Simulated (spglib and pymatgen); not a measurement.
Space group P6₃/mmc (No. 194); a = 5.0705 Å, b = 5.0705 Å, c = 8.2796 Å, α = 90.00°, β = 90.00°, γ = 120.00°

| atom | site | symmetry | x | y | z |
|---|---|---|---|---|---|
| Yb | 4f | 3m. | 0.3333 | 0.6667 | 0.0642 |
| Fe | 2a | -3m. | 0.0000 | 0.0000 | 0.0000 |
| Fe | 6h | mm2 | 0.3285 | 0.1643 | 0.2500 |

Q: Compute the powder pattern for Cu Kα radiation (λ = 1.54184 Å).

A: Simulated powder pattern, Cu Kα, λ = 1.54184 Å (kinematic, ideal powder, no thermal factors, no anomalous dispersion; the 30 strongest lines at most, above 1 %, up to 2θ = 90°):

| 2θ (°) | d (Å) | I/Imax (%) | hkl |
|---|---|---|---|
| 20.22 | 4.391 | 14 | (1 0 -1 0) |
| 21.46 | 4.140 | 9.0 | (0002) |
| 22.92 | 3.879 | 15 | (1 0 -1 1) |
| 29.66 | 3.012 | 16 | (1 0 -1 2) |
| 35.41 | 2.535 | 69 | (1 1 -2 0) |
| 38.53 | 2.337 | 100 | (1 0 -1 3) |
| 41.11 | 2.196 | 16 | (2 0 -2 0) |
| 41.78 | 2.162 | 93 | (1 1 -2 2) |
| 42.60 | 2.122 | 50 | (2 0 -2 1) |
| 43.73 | 2.070 | 5.0 | (0004) |
| 48.63 | 1.872 | 4.3 | (1 0 -1 4) |
| 53.32 | 1.718 | 6.8 | (2 0 -2 3) |
| 55.35 | 1.660 | 3.0 | (2 1 -3 0) |
| 56.55 | 1.627 | 2.7 | (2 1 -3 1) |
| 59.68 | 1.549 | 13 | (1 0 -1 5) |
| 60.06 | 1.541 | 3.9 | (2 1 -3 2) |
| 63.56 | 1.464 | 13 | (3 0 -3 0) |
| 65.64 | 1.422 | 43 | (2 1 -3 3) |
| 67.92 | 1.380 | 25 | (3 0 -3 2)+(0006) |
| 71.34 | 1.322 | 26 | (2 0 -2 5) |
| 71.69 | 1.316 | 3.6 | (1 0 -1 6) |
| 73.08 | 1.295 | 1.9 | (2 1 -3 4) |
| 74.91 | 1.268 | 21 | (2 2 -4 0) |
| 79.00 | 1.212 | 5.1 | (1 1 -2 6)+(2 2 -4 2) |
| 79.56 | 1.205 | 1.3 | (3 1 -4 1) |
| 82.24 | 1.172 | 11 | (2 1 -3 5) |
| 82.58 | 1.168 | 9.0 | (2 0 -2 6)+(3 1 -4 2) |
| 84.91 | 1.142 | 1.9 | (1 0 -1 7) |
| 87.56 | 1.114 | 19 | (3 1 -4 3) |
| 89.22 | 1.098 | 1.8 | (4 0 -4 0) |

Coordinates from mp-1103467 of the Materials Project (computed, not measured). (spglib and pymatgen; tolerance 0.01 Å.)
